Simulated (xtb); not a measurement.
Harmonic IR lines of one isomer of C2H3GeN, unscaled. Calculation: GFN2-xTB run with xtb.

wavenumber (cm⁻¹): 411 (w), 680 (w), 1176 (w), 1904 (vs), 3056 (vw)

Problem. Which structure gives these lines?
(A) `[C-]#[N+][Ge][CH3]` (lower singlet)
(B) `[CH3][Ge][C]#N` (lower singlet)
(C) `[C-]#[N+][Ge][CH3]` (excited triplet)
(D) `[CH3][Ge][C]#N` (excited triplet)

Solution. C, `[C-]#[N+][Ge][CH3]` (excited triplet)
